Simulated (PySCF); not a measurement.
Be(GeH3)2 (BeGe2H6), SMILES [GeH3][Be][GeH3].

Coordinates come from a PBE-D3(BJ)/def2-SVP optimisation. The structure was generated by enumeration; whether it is a known compound was not checked.

All values below come from PySCF 2.14.0 with TDDFT-B3LYP/def2-SVPD.

Vertical excitations; the highest root listed may be one member of a degenerate set. Isolated molecule, no solvent. State labels are in the subgroup C2.

```csv
state,symmetry,energy (eV),λ (nm),f,main pairs
S1,B,4.22,294,0.000,HOMO→LUMO (degenerate set)
S2,A,4.22,294,0.000,HOMO→LUMO+1 (degenerate set)
S3,A,6.07,204,0.060,HOMO−1→LUMO (degenerate set)
S4,B,6.07,204,0.060,HOMO−1→LUMO+1 (degenerate set)
S5,A,6.10,203,0.000,"HOMO−3→LUMO 50 %, HOMO−2→LUMO+1 50 %"
S6,B,6.14,202,0.192,HOMO→LUMO+2 84 %
S7,B,6.18,201,0.000,"HOMO−5→LUMO 50 %, HOMO−4→LUMO+1 50 %"
S8,A,6.23,199,0.000,"HOMO−2→LUMO+1, HOMO−3→LUMO (degenerate set)"
S9,B,6.23,199,0.000,"HOMO−3→LUMO+1, HOMO−2→LUMO (degenerate set)"
S10,B,6.32,196,0.037,"HOMO−4→LUMO+1 44 %, HOMO−5→LUMO 44 %, HOMO−1→LUMO+1 9 %"
T1,B,3.69,336,0,HOMO→LUMO (degenerate set)
T2,A,3.69,336,0,HOMO→LUMO+1 (degenerate set)
T3,A,4.71,263,0,HOMO−1→LUMO (degenerate set)
T4,B,4.71,263,0,HOMO−1→LUMO+1 (degenerate set)
```
Triplets are in the Tamm–Dancoff approximation, which puts them higher than full response would, so one can lie above its singlet here.
